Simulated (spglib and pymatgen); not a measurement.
```cif
data_C8Gd4K4O24
_chemical_formula_sum 'K4 Gd4 C8 O24'
_space_group_name_H-M_alt 'C2/c'
_space_group_IT_number 15
_space_group_name_Hall '-C 2yc'
_cell_length_a 8.57536
_cell_length_b 9.76649
_cell_length_c 7.12026
_cell_angle_alpha 90.000
_cell_angle_beta 110.726
_cell_angle_gamma 90.000
loop_
_atom_site_label
_atom_site_type_symbol
_atom_site_symmetry_multiplicity
_atom_site_Wyckoff_symbol
_atom_site_fract_x
_atom_site_fract_y
_atom_site_fract_z
_atom_site_occupancy
K1 K 4 e 0.00000 0.12196 0.25000 1
Gd1 Gd 4 e 0.00000 0.59521 0.25000 1
C1 C 8 f 0.23160 0.37569 0.25351 1
O1 O 8 f 0.32498 0.27059 0.27434 1
O2 O 8 f 0.22992 0.02265 0.62173 1
O3 O 8 f 0.08607 0.38342 0.10550 1
```

Problem. List the strongest reflections for Cu Kα radiation (λ = 1.54184 Å).

Solution. Simulated powder pattern, Cu Kα, λ = 1.54184 Å (kinematic, ideal powder, no thermal factors, no anomalous dispersion; the 30 strongest lines at most, above 1 %, up to 2θ = 90°):

```csv
2θ (°),d (Å),I/Imax (%),hkl
14.29,6.198,100,(110)
16.66,5.320,19,(-1 1 1)
18.17,4.883,8.4,(020)
22.10,4.022,9.4,(111)
22.17,4.010,24,(200)
22.58,3.938,39,(021)
26.70,3.339,23,(-1 1 2)
26.77,3.330,52,(002)
28.13,3.172,8.2,(-2 0 2)
28.24,3.160,85,(-2 2 1)
30.87,2.896,11,(-1 3 1)
34.23,2.620,6.9,(131)
34.79,2.579,10,(310)
35.12,2.555,28,(221)
36.81,2.442,8.6,(040)
39.30,2.292,7.3,(041)
40.90,2.207,11,(202)
42.10,2.146,17,(-3 3 1)
43.15,2.096,25,(-2 2 3)
43.39,2.085,17,(240)
43.68,2.072,9.7,(-4 0 2)
44.85,2.021,16,(023)
45.22,2.005,9.4,(400)
46.10,1.969,7.8,(042)
46.31,1.960,14,(-4 2 1)
47.51,1.914,6.7,(-1 3 3)
47.93,1.898,9.0,(150)
51.53,1.773,8.2,(-3 3 3)
52.97,1.729,7.1,(-4 2 3)
57.28,1.608,7.9,(223)
```

Structure: Materials Project mp-9806, relaxed with DFT. Worked out with spglib and pymatgen to 0.01 Å.
